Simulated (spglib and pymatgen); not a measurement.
Input:

```
CELL_PARAMETERS angstrom
      6.84995     0.00000     0.00000
      0.00000     6.94838     0.00000
     -1.11556     0.00000     6.73228
ATOMIC_POSITIONS crystal
  Gd 0.68046 0.03605 0.79058
  Gd 0.31954 0.96395 0.20942
  Gd 0.31954 0.53605 0.70942
  Gd 0.68046 0.46395 0.29058
  S  0.44545 0.26021 0.99225
  S  0.55455 0.73979 0.00775
  S  0.55455 0.76021 0.50775
  S  0.44545 0.23979 0.49225
  Br 0.91677 0.38256 0.71112
  Br 0.08323 0.61744 0.28888
  Br 0.08323 0.88256 0.78888
  Br 0.91677 0.11744 0.21112
```

Q: Determine the space group and list the independent atoms.

A: Monoclinic, point group 2/m, Pearson symbol mP12; the primitive cell holds 12 atoms. Sites, in one of the equivalent choices of origin:

Space group P2₁/c (No. 14); a = 6.850 Å, b = 6.948 Å, c = 6.824 Å, α = 90.00°, β = 99.41°, γ = 90.00°

```csv
atom,site,symmetry,x,y,z
Gd,4e,1,0.6805,0.4639,0.2906
S,4e,1,0.4455,0.2398,0.4923
Br,4e,1,0.0832,0.6174,0.2889
```

Structure: Materials Project mp-1212521, relaxed with DFT. Worked out with spglib and pymatgen to 0.01 Å.
